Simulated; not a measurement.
# Ta2O5 (Pmmm): the dielectric response by several routes

Wanted: ε∞ of Ta2O5 (Pmmm) from perturbation theory, a sum over states and the RPA step of G0W0, with cost.

Main program and level: unnamed code; linear response on LDA, plane waves, PAW.

**1. Starting point**

It takes space group Pmmm (No. 47, orthorhombic). The conventional cell has a = 3.677 Å, b = 3.897 Å, c = 6.217 Å, α = 90.00°, β = 90.00°, γ = 90.00°. Nearest to Ta lie 6 O at 1.95 to 2.15 Å. Nearest to Ta lie 6 O at 1.84 to 2.00 Å. Nearest to O lie 3 Ta at 2.00 to 2.15 Å. Nearest to O lie 2 Ta at 1.95 Å. O has 2 Ta at 1.84 Å nearest. Nearest to O lie 2 Ta at 1.95 Å. Farther neighbours and most contacts between anions are not listed.

Geometry: measured cell, ions relaxed with LDA. The runs that relaxed it are not among those shown. Spin-orbit coupling is left out unless a step names it. The default PAW set here is soft_2. Its files were made with PBE.

**2. Response to a homogeneous field**

The response to a uniform field gives ε∞, a yardstick for the screening that GW builds on its mesh.

This step: dielectric response by perturbation theory, LDA, plane waves, PAW.

File input.yaml:

```yaml
crystal:
  lattice:
    - [3.677, 0.0, 0.0]
    - [0.0, 3.897, 0.0]
    - [0.0, 0.0, 6.217]
  atoms:
    - { symbol: Ta, position: [0.5, 0.0, 0.5] }
    - { symbol: Ta, position: [0.0, 0.0, 0.0] }
    - { symbol: O, position: [0.0, 0.0, 0.3219194705] }
    - { symbol: O, position: [0.0, 0.0, 0.6780805295] }
    - { symbol: O, position: [0.5, 0.5, 0.5] }
    - { symbol: O, position: [0.5, 0.0, 0.0] }
    - { symbol: O, position: [0.0, 0.5, 0.0] }
kpoints:
  mp_grid: { grid: [6, 6, 4] }
hamiltonian:
  xc: lda
scf:
  occupations: { method: fixed }
dielectric: {}
```

Run with:

```sh
dft run input.yaml --threads 3 --pin off --max-ram 92160MiB --backend cuda --events-out ev --progress --plain --runs-dir out --devices 1 --max-vram 13GiB  # rebuilt from the run's record
```

Numbers of over 12 decimals in the logs are rounded to 6 here.

The program printed:

```text
GPUs: using 1 of 1 available (devices: 1).
Engine: dft, x86_64-unknown-linux-gnu
Pseudopotentials: kind: paw
Pseudopotential: Ta, paw, valence charge 13, recommended cutoff 420 eV (normal), Ta.paw
Pseudopotential: O, paw, valence charge 6, recommended cutoff 420 eV (normal), O.paw
Functional definition: SPW92
  exchange = slater_x
  correlation = pw_c
device memory: the entry about to start is reckoned to put 3.1 GiB on a device that reports 37.7 GiB free (of which the cap on the GPU budget leaves the run 13.0 GiB)
GPU FFT provider: cuFFT
GPU libraries: cuBLAS 13.8.2, cuFFT 12.4.0, cuSOLVER 12.3.4
Crystal: 7 atoms, lattice volume = 89.085 Å³
Basis set: ecut = 420 eV, 1749 PW (Γ), exchange–correlation on 50×54×90 points (8 copies of the dense FFT grid, shifted against one another)
Bands: 35, of which v1, the nominal top of the filled ones, is band 28 counted from 1 (27 counted from 0)
Symmetry: 8 space group operations
k-points: 76 of 144 (irreducible under 1 space group operation, time reversal used)
Non-local potential: Ta, projectors of the file, l = 0: 3, l = 1: 2, l = 2: 2, l = 3: 1
Non-local potential: O, projectors of the file, l = 0: 2, l = 1: 2, l = 2: 1
PAW form: soft (Blöchl's): semilocal exchange-correlation on the pseudo side does not see the compensation charge
PAW frozen core: Ta, regenerated for the run's functional, and the local potential with it (the file was generated under x = pbe(κ = 0.804, μ = 0.219515), c = pbe(β = 0.066725))
PAW frozen core: O, regenerated for the run's functional, and the local potential with it (the file was generated under x = pbe(κ = 0.804, μ = 0.219515), c = pbe(β = 0.066725))
PAW one-centre angular grid: Ta, 590 points (default); XC on 64 Gauss nodes
PAW one-centre angular grid: O, 110 points (default); XC on 64 Gauss nodes
Initial density: superposition of atomic densities (neutral atoms: chi_scale 0, normalization atom), corrected by the library's trained network
Initial wavefunctions: pseudopotential atomic-orbital guess
GPU buffer pool allocated for 30375 grid points (all kernels)
GPU transforms: local potential and band sums: pruned to the plane-wave sphere, on 25×27×45
Functional: x = slater, c = lda
SCF iter   1: F=—  HF=-22146.648155 eV  |F-HF|=—  |Δ(HF+E_count)|=         —  Δρ=1.80e-2  dr2=2.49e-1  ethr=1.77e-3  ⟨swp⟩=4.8  Hψ=10141  notcnv=0  defer=344
preconditioner: auto → Resta (q_TF=auto, 2.525 Å⁻¹)  ε∞=6.5  [insulator: Δε(μ)=0.160 eV  Ē_g=10.567 eV  n_scr=20 (ndim 8)  ℏωp=24.9 eV  f_vac=0.093  ε∞_Penn≈6.5]
SCF iter   2: F=—  HF=-22146.596007 eV  |F-HF|=—  |Δ(HF+E_count)|=   5.21e-2  Δρ=6.35e-3  dr2=2.88e-2  ethr=4.44e-4  ⟨swp⟩=2.0  Hψ=4702  notcnv=0  defer=319
SCF iter   3: F=—  HF=-22146.590523 eV  |F-HF|=—  |Δ(HF+E_count)|=   5.48e-3  Δρ=2.96e-3  dr2=6.92e-3  ethr=5.14e-5  ⟨swp⟩=2.0  Hψ=3948  notcnv=0  defer=378
SCF iter   4: F=—  HF=-22146.588935 eV  |F-HF|=—  |Δ(HF+E_count)|=   1.59e-3  Δρ=1.36e-3  dr2=1.47e-3  ethr=1.24e-5  ⟨swp⟩=2.5  Hψ=3931  notcnv=0  defer=378
SCF iter   5: F=—  HF=-22146.588562 eV  |F-HF|=—  |Δ(HF+E_count)|=   3.74e-4  Δρ=3.09e-4  dr2=1.19e-4  ethr=2.62e-6  ⟨swp⟩=2.0  Hψ=4086  notcnv=0  defer=367
SCF iter   6: F=—  HF=-22146.588492 eV  |F-HF|=—  |Δ(HF+E_count)|=   7.00e-5  Δρ=1.44e-4  dr2=2.13e-5  ethr=2.13e-7  ⟨swp⟩=2.2  Hψ=3932  notcnv=0  defer=142
SCF iter   7: F=—  HF=-22146.588495 eV  |F-HF|=—  |Δ(HF+E_count)|=   3.73e-6  Δρ=8.68e-5  dr2=6.42e-6  ethr=3.81e-8  ⟨swp⟩=2.0  Hψ=3913  notcnv=0  defer=132
SCF iter   8: F=—  HF=-22146.588647 eV  |F-HF|=—  |Δ(HF+E_count)|=   1.51e-4  Δρ=1.55e-5  dr2=1.74e-7  ethr=1.15e-8  ⟨swp⟩=2.0  Hψ=3972  notcnv=0  defer=134
SCF iter   9: F=—  HF=-22146.588647 eV  |F-HF|=—  |Δ(HF+E_count)|=   4.86e-8  Δρ=6.13e-6  dr2=2.97e-8  ethr=3.10e-10  ⟨swp⟩=2.0  Hψ=3757  notcnv=0  defer=134
SCF iter  10: F=—  HF=-22146.588647 eV  |F-HF|=—  |Δ(HF+E_count)|=   2.16e-9  Δρ=4.67e-6  dr2=1.65e-8  ethr=5.31e-11  ⟨swp⟩=2.0  Hψ=4032  notcnv=0  defer=134
SCF iter  11: F=—  HF=-22146.588647 eV  |F-HF|=—  |Δ(HF+E_count)|=   2.85e-9  Δρ=1.07e-6  dr2=9.35e-10  ethr=2.94e-11  ⟨swp⟩=2.0  Hψ=3757  notcnv=0  defer=134
SCF iter  12: F=-22146.588647 eV  HF=-22146.588647 eV  |F-HF|=2.91e-11  |Δ(HF+E_count)|=  8.37e-11  Δρ=2.51e-7  dr2=5.09e-11  ethr=1.00e-12  ⟨swp⟩=8.2  Hψ=8989  notcnv=0
SCF 1 converged in 12 iterations: F = -22146.588647 eV  dr2 = 5.09e-11
  greatest PAW one-centre occupation: 1.000 electrons in one spin orbital (limit 2), on the Ta atom at site 1 (counted from 0), in its partial waves of l = 0
the response reads at least the filled bands of the reference SCF and the lowest empty band at each k-point, and that SCF's band table does not vouch for those bands. The notice of the band table in this run's record says why
device memory: the entry about to start is reckoned to put 0.4 GiB on a device that reports 37.6 GiB free (of which the cap on the GPU budget leaves the run 12.9 GiB)
NSCF: frozen V_eff on 1 k-points
device memory: the entry about to start is reckoned to put 0.4 GiB on a device that reports 37.6 GiB free (of which the cap on the GPU budget leaves the run 12.9 GiB)
NSCF: frozen V_eff on 1 k-points
device memory: the entry about to start is reckoned to put 0.4 GiB on a device that reports 37.6 GiB free (of which the cap on the GPU budget leaves the run 12.9 GiB)
NSCF: frozen V_eff on 1 k-points
device memory: the entry about to start is reckoned to put 0.4 GiB on a device that reports 37.6 GiB free (of which the cap on the GPU budget leaves the run 12.9 GiB)
NSCF: frozen V_eff on 1 k-points
device memory: the entry about to start is reckoned to put 0.4 GiB on a device that reports 37.6 GiB free (of which the cap on the GPU budget leaves the run 12.9 GiB)
NSCF: frozen V_eff on 1 k-points
device memory: the entry about to start is reckoned to put 0.4 GiB on a device that reports 37.6 GiB free (of which the cap on the GPU budget leaves the run 12.9 GiB)
NSCF: frozen V_eff on 1 k-points
device memory: the entry about to start is reckoned to put 0.4 GiB on a device that reports 37.6 GiB free (of which the cap on the GPU budget leaves the run 12.9 GiB)
NSCF: frozen V_eff on 1 k-points
device memory: the entry about to start is reckoned to put 0.4 GiB on a device that reports 37.6 GiB free (of which the cap on the GPU budget leaves the run 12.9 GiB)
NSCF: frozen V_eff on 1 k-points
device memory: the entry about to start is reckoned to put 0.4 GiB on a device that reports 37.6 GiB free (of which the cap on the GPU budget leaves the run 12.9 GiB)
NSCF: frozen V_eff on 1 k-points
[...]
NSCF: frozen V_eff on 1 k-points
device memory: the entry about to start is reckoned to put 0.4 GiB on a device that reports 37.6 GiB free (of which the cap on the GPU budget leaves the run 12.9 GiB)
NSCF: frozen V_eff on 1 k-points
device memory: the entry about to start is reckoned to put 0.4 GiB on a device that reports 37.6 GiB free (of which the cap on the GPU budget leaves the run 12.9 GiB)
NSCF: frozen V_eff on 1 k-points
device memory: the entry about to start is reckoned to put 0.4 GiB on a device that reports 37.6 GiB free (of which the cap on the GPU budget leaves the run 12.9 GiB)
NSCF: frozen V_eff on 1 k-points
device memory: the entry about to start is reckoned to put 0.4 GiB on a device that reports 37.6 GiB free (of which the cap on the GPU budget leaves the run 12.9 GiB)
NSCF: frozen V_eff on 1 k-points
device memory: the entry about to start is reckoned to put 0.4 GiB on a device that reports 37.6 GiB free (of which the cap on the GPU budget leaves the run 12.9 GiB)
NSCF: frozen V_eff on 1 k-points
device memory: the entry about to start is reckoned to put 0.4 GiB on a device that reports 37.6 GiB free (of which the cap on the GPU budget leaves the run 12.9 GiB)
NSCF: frozen V_eff on 1 k-points
device memory: the entry about to start is reckoned to put 0.4 GiB on a device that reports 37.6 GiB free (of which the cap on the GPU budget leaves the run 12.9 GiB)
NSCF: frozen V_eff on 1 k-points
device memory: the entry about to start is reckoned to put 0.4 GiB on a device that reports 37.6 GiB free (of which the cap on the GPU budget leaves the run 12.9 GiB)
NSCF: frozen V_eff on 1 k-points
device memory: the entry about to start is reckoned to put 0.4 GiB on a device that reports 37.6 GiB free (of which the cap on the GPU budget leaves the run 12.9 GiB)
NSCF: frozen V_eff on 1 k-points
device memory: the entry about to start is reckoned to put 0.1 GiB (of the 0.1 GiB reckoned in all, the device holds 0.1 GiB already) on a device that reports 37.6 GiB free (of which the cap on the GPU budget leaves the run 12.9 GiB)
device memory: the entry about to start is reckoned to put 1.6 GiB (of the 1.6 GiB reckoned in all, the device holds 0.1 GiB already) on a device that reports 37.6 GiB free (of which the cap on the GPU budget leaves the run 12.9 GiB)
DFPT response loops at Γ: preconditioner auto → Resta (q_TF=auto, 2.525 Å⁻¹)  ε∞=16.4 (no band partly filled); β = 1.00, the filter's whole step (`scf.mixing.beta` (0.50) is not read by the response loops at its default; to damp them type it under 1.00, their step now; it binds the ground state too); Broyden in place of MSR1
── the response to a field inside a basis, on 10×10×6 k-points: an SCF that follows is theirs, and a resumed run solves both again ──
device memory: the entry about to start is reckoned to put 0.4 GiB on a device that reports 34.5 GiB free (of which the cap on the GPU budget leaves the run 12.9 GiB)
GPU FFT provider: cuFFT
GPU libraries: cuBLAS 13.8.2, cuFFT 12.4.0, cuSOLVER 12.3.4
Bands: 29, of which v1, the nominal top of the filled ones, is band 28 counted from 1 (27 counted from 0)
k-points: 75 of 600
Initial density: handed on by an earlier stage of this run
Initial wavefunctions: pseudopotential atomic-orbital guess (no wavefunctions were taken with the density)
GPU buffer pool allocated for 30375 grid points (all kernels)
GPU transforms: band sums: pruned to the plane-wave sphere, on 25×27×45
Eigensolver: Dense (75 Hₖ)
SCF iter   1: F=—  HF=-22146.579913 eV  |F-HF|=—  |Δ(HF+E_count)|=         —  Δρ=5.90e-4  dr2=6.40e-5  ethr=1.00e-1
preconditioner: auto → Resta (q_TF=auto, 2.525 Å⁻¹)  ε∞=10.6  [insulator: Δε(μ)=0.367 eV  Ē_g=8.028 eV  n_scr=20 (ndim 8)  ℏωp=24.9 eV  f_vac=0.085  ε∞_Penn≈10.6]
SCF iter   2: F=—  HF=-22146.579889 eV  |F-HF|=—  |Δ(HF+E_count)|=   2.40e-5  Δρ=2.71e-4  dr2=2.31e-5  ethr=1.14e-7
SCF iter   3: F=—  HF=-22146.579883 eV  |F-HF|=—  |Δ(HF+E_count)|=   5.79e-6  Δρ=1.05e-4  dr2=3.74e-6  ethr=4.12e-8
SCF iter   4: F=—  HF=-22146.579882 eV  |F-HF|=—  |Δ(HF+E_count)|=   1.04e-6  Δρ=1.27e-5  dr2=1.26e-7  ethr=6.68e-9
SCF iter   5: F=-22146.579882 eV  HF=-22146.579882 eV  |F-HF|=3.61e-8  |Δ(HF+E_count)|=   1.63e-8  Δρ=8.03e-6  dr2=4.89e-8  ethr=2.26e-10
SCF 1 converged in 5 iterations: F = -22146.579882 eV  dr2 = 4.89e-8
device memory: the entry about to start is reckoned to put 0.1 GiB (of the 0.2 GiB reckoned in all, the device holds 0.1 GiB already) on a device that reports 30.1 GiB free (of which the cap on the GPU budget leaves the run 12.8 GiB)
device memory: the entry about to start is reckoned to put 2.0 GiB on a device that reports 30.2 GiB free (of which the cap on the GPU budget leaves the run 12.8 GiB)
DFPT response loops at Γ: preconditioner auto → Resta (q_TF=auto, 2.525 Å⁻¹)  ε∞=12.8 (no band partly filled); β = 1.00, the filter's whole step (`scf.mixing.beta` (0.50) is not read by the response loops at its default; to damp them type it under 1.00, their step now; it binds the ground state too); Broyden in place of MSR1
SCF converged after 12 iterations
Free energy (F): -22146.588647 eV
Harris-Foulkes:  -22146.588647 eV  (|F-HF|=2.91e-11)
Internal energy: -22146.588647 eV  (E = F + TS)
E sigma→0 (E₀):  -22146.588647 eV
Fermi energy:    8.804504 eV
--- Per-component energies (eV) ---
  E_band       = -493.105402
  E_kinetic    = 1595.193962
  E_local      = -3745.574280  (includes V_loc(G=0)·N_el)
  E_nonlocal   = 289.377640
  E_hartree    = 1328.291917
  E_xc         = -791.373093
  E_vxc        = -868.018662  (∫ρ·V_xc dr)
  E_paw        = -17034.072322  (= ΣΔE_a)
  E_vpaw       = -420.680716  (= ΣTr[D̂ρ^β])
  E_aug_tail   = 0.012844  (compensation charges beyond the density's cutoff)
  E_ewald      = -3789.447729
  E_core_change = 1.002413  (= ΣΔE_core)
  E_smearing   = -0.000000  (= −TS)
  E_closure    = 0.000000  (closes the sum)
  Σ components = -22146.588647   (vs F -22146.588647, Δ=0.00e0)
--- Band table (eV; the first three rows and the last of 76) ---
  k-point 0: bands = [... 24 lower, 7.2795, 7.9548, 7.9568, 8.1488, 9.1256, 9.5724, 9.9891, 10.8943, ... 3 higher]
  k-point 1: bands = [... 24 lower, 6.8011, 7.6138, 7.9433, 8.1467, 9.5818, 9.5827, 10.1337, 11.0459, ... 3 higher]
  k-point 2: bands = [... 24 lower, 6.7491, 7.5011, 7.9310, 8.1442, 9.5913, 10.0402, 10.3040, 11.0305, ... 3 higher]
  k-point 75: bands = [... 24 lower, 5.6129, 6.3315, 7.9131, 8.8045, 9.6734, 12.0940, 12.1993, 13.0242, ... 3 higher]
--- Dielectric response (ions clamped): 3 representative field directions + reference, inside a basis on a mesh of 600 k-points (Σ response iterations 15) ---
  ε∞ (high-frequency dielectric tensor):
        7.087559     0.000000     0.000000
        0.000000     8.408430    -0.000000
        0.000000    -0.000000     5.824496
  Born effective charges Z* (e; rows j = field, columns β = displacement):
    site 0:
         9.39346    0.00000    0.00000
         0.00000   10.76731    0.00000
        -0.00000   -0.00000    6.32896
    site 1:
         9.06554    0.00000    0.00000
         0.00000    9.84183   -0.00000
         0.00000   -0.00000    6.80341
    site 2:
        -4.27183    0.00000   -0.00000
         0.00000   -1.45040    0.00000
        -0.00000   -0.00000   -4.35358
    site 3:
        -4.27183    0.00000   -0.00000
         0.00000   -1.45040    0.00000
        -0.00000   -0.00000   -4.35358
    site 4:
        -1.35651    0.00000    0.00000
        -0.00000   -8.75202   -0.00000
         0.00000   -0.00000   -1.07157
    site 5:
        -7.12898   -0.00000   -0.00000
        -0.00000   -1.43655   -0.00000
        -0.00000    0.00000   -1.92436
    site 6:
        -1.42986    0.00000    0.00000
        -0.00000   -7.51977    0.00000
         0.00000   -0.00000   -1.42929
  Z* charge neutrality: 6.924e-3 e pre-enforcement
  solved inside a basis spanned on kpoints, on 10×10×6 k-points, its susceptibility summed on 12×10×6: ε∞ is read to err by 3.1e-2, Z* by 4.3e-2 e (field_mesh: kpoints solves on kpoints); Z* is corrected for what the basis lacks
```

Run time: 74 s. Hardware: 1 × NVIDIA H100 80GB HBM3 (shared by 6 runs) with 3 threads of AMD EPYC 7R13 (Zen 3), shared host; peak memory 2.1 GiB.

In the SCF lines HF is the Harris–Foulkes energy and dr2 the Hartree energy of the density residual, in eV; the loop may stop once dr2 is under the threshold and the program's other checks hold. Hψ counts applications of the Hamiltonian.

This step gave:

* stated error of ε∞: 0.031

One over ε∞ averages 0.14, under the quarter of exact exchange in PBE0, which by this rule of thumb may open the gap too far.

High-frequency dielectric tensor:

```
7.09 0.00 0.00
0.00 8.41 0.00
0.00 0.00 5.82
```

Born effective charge (e), principal values of the symmetric part by kind of site:

```
atom  atoms with these values    low  middle   high   mean
 Ta1                        1   6.33    9.39  10.77   8.83
 Ta2                        1   6.80    9.07   9.84   8.57
  O3                        2  -4.35   -4.27  -1.45  -3.36
  O5                        1  -8.75   -1.36  -1.07  -3.73
  O6                        1  -7.13   -1.92  -1.44  -3.50
  O7                        1  -7.52   -1.43  -1.43  -3.46
```

In full for Ta2:

```
9.07 0.00 0.00
0.00 9.84 0.00
0.00 0.00 6.80
```

(Part 1 of 2 ends here.)

[Paths, hosts, dates, memory and timing lines, banners, echoed tables and standing remarks are left out of the program output.]

[Logs are printed without paths, hosts, clocks, repeated set-up lines and the standing remarks that a program may print on its own settings, such as how far it seeks lower states.]

[Runs of the session that timed out or met a known fault of the program may be left out.]

[Cells called generated may have been cut or substituted from an entry of the Crystallography Open Database or the Materials Project.]

[Hosts, paths, dates, database ids (printed as entryN), source tags and the programs' standing remarks are cut or masked in the printed files.]
